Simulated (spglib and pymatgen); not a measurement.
Ga3Ir in P4₂/mnm

Space group P4₂/mnm (No. 136); a = b = 6.521 Å, c = 6.613 Å, α = β = γ = 90.00°

```tsv
atom	site	symmetry	x	y	z
Ga	4c	2/m..	0.0000	0.5000	0.0000
Ga	8j	..m	0.1378	0.1378	0.2416
Ir	4f	m.2m	0.3397	0.3397	0.0000
```

### Question
What layers does a cut along (110) meet, and what is the surface unit cell?

### Answer
Surface mesh 6.613 Å × 9.222 Å, angle 90.0°, area 60.98 Å². The stacking repeats (up to a lateral shift) every 4.611 Å. Layers (atoms within 0.1 Å grouped), per mesh:

```
layer  height (Å)    atoms  gap to next (Å)
-----  ----------  -------  ---------------
1            0.00      Ga2             0.21
2            0.21       Ir             0.83
3            1.04      Ga4             0.83
4            1.86       Ir             0.21
5            2.07      Ga2             1.27
6            3.34  Ga4 Ir2             1.27
```

The structure is the DFT-relaxed one (GGA, GGA+U or r2SCAN) of Materials Project entry mp-1189634. By spglib and pymatgen, symprec 0.01 Å.
